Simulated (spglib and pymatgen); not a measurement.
# Cs₃H₅Pt in P4/mbm

Space group P4/mbm (No. 127); a = b = 8.164 Å, c = 6.247 Å, α = β = γ = 90.00°

```
atom  site  symmetry       x       y       z
----  ----  --------  ------  ------  ------
Cs      2a     4/m..  0.0000  0.0000  0.0000
Cs      4h      m.2m  0.3155  0.1845  0.5000
H       2b     4/m..  0.5000  0.5000  0.5000
H       8k       ..m  0.1021  0.3979  0.1850
Pt      2d      m.mm  0.0000  0.5000  0.0000
```

Question: Decompose the zone-centre vibrations into irreducible representations and say which are IR or Raman active.

Answer: Point group 4/mmm, 18 atoms in the primitive cell, 54 modes. Γ = 3A1g + 2A2g + 2B1g + 3B2g + 4Eg + 3A1u + 6A2u + 4B1u + B2u + 11Eu. Acoustic: A2u + Eu. IR active: 5A2u + 10Eu. Raman active: 3A1g + 2B1g + 3B2g + 4Eg. Silent: 2A2g + 3A1u + 4B1u + B2u. (Labels as in phonopy's character tables, standard setting.)

Coordinates from mp-643005 of the Materials Project (computed, not measured). (spglib and pymatgen; tolerance 0.01 Å.)
